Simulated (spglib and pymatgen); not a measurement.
## RbZrMnF$_{7}$ in Cmcm

Space group Cmcm (No. 63); a = 6.7737 Å, b = 11.1982 Å, c = 8.4241 Å, α = 90.00°, β = 90.00°, γ = 90.00°

| atom | site | symmetry | x | y | z |
|---|---|---|---|---|---|
| Rb | 4b | 2/m.. | 0.0000 | 0.5000 | 0.0000 |
| Zr | 4c | m2m | 0.0000 | 0.1928 | 0.2500 |
| Mn | 4c | m2m | 0.0000 | 0.1888 | 0.7500 |
| F | 8g | ..m | 0.3024 | 0.1436 | 0.2500 |
| F | 8g | ..m | 0.1848 | 0.3485 | 0.2500 |
| F | 8f | m.. | 0.0000 | 0.2002 | 0.0057 |
| F | 4c | m2m | 0.0000 | 0.0072 | 0.2500 |

Problem. List all atoms of the conventional cell.

Solution. 40 atoms, in fractional coordinates:

| atom | x | y | z |
|---|---|---|---|
| Rb | 0.0000 | 0.5000 | 0.0000 |
| Rb | 0.0000 | 0.5000 | 0.5000 |
| Rb | 0.5000 | 0.0000 | 0.0000 |
| Rb | 0.5000 | 0.0000 | 0.5000 |
| Zr | 0.0000 | 0.1928 | 0.2500 |
| Zr | 0.0000 | 0.8072 | 0.7500 |
| Zr | 0.5000 | 0.3072 | 0.7500 |
| Zr | 0.5000 | 0.6928 | 0.2500 |
| Mn | 0.0000 | 0.1888 | 0.7500 |
| Mn | 0.0000 | 0.8112 | 0.2500 |
| Mn | 0.5000 | 0.3112 | 0.2500 |
| Mn | 0.5000 | 0.6888 | 0.7500 |
| F | 0.1976 | 0.3564 | 0.7500 |
| F | 0.1976 | 0.6436 | 0.2500 |
| F | 0.3024 | 0.1436 | 0.2500 |
| F | 0.3024 | 0.8564 | 0.7500 |
| F | 0.6976 | 0.1436 | 0.2500 |
| F | 0.6976 | 0.8564 | 0.7500 |
| F | 0.8024 | 0.3564 | 0.7500 |
| F | 0.8024 | 0.6436 | 0.2500 |
| F | 0.1848 | 0.3485 | 0.2500 |
| F | 0.1848 | 0.6515 | 0.7500 |
| F | 0.3152 | 0.1515 | 0.7500 |
| F | 0.3152 | 0.8485 | 0.2500 |
| F | 0.6848 | 0.1515 | 0.7500 |
| F | 0.6848 | 0.8485 | 0.2500 |
| F | 0.8152 | 0.3485 | 0.2500 |
| F | 0.8152 | 0.6515 | 0.7500 |
| F | 0.0000 | 0.2002 | 0.0057 |
| F | 0.0000 | 0.2002 | 0.4943 |
| F | 0.0000 | 0.7998 | 0.5057 |
| F | 0.0000 | 0.7998 | 0.9943 |
| F | 0.5000 | 0.2998 | 0.5057 |
| F | 0.5000 | 0.2998 | 0.9943 |
| F | 0.5000 | 0.7002 | 0.0057 |
| F | 0.5000 | 0.7002 | 0.4943 |
| F | 0.0000 | 0.0072 | 0.2500 |
| F | 0.0000 | 0.9928 | 0.7500 |
| F | 0.5000 | 0.4928 | 0.7500 |
| F | 0.5000 | 0.5072 | 0.2500 |

The structure is the DFT-relaxed one (GGA, GGA+U or r2SCAN) of Materials Project entry mp-555669. (spglib and pymatgen; tolerance 0.01 Å.)
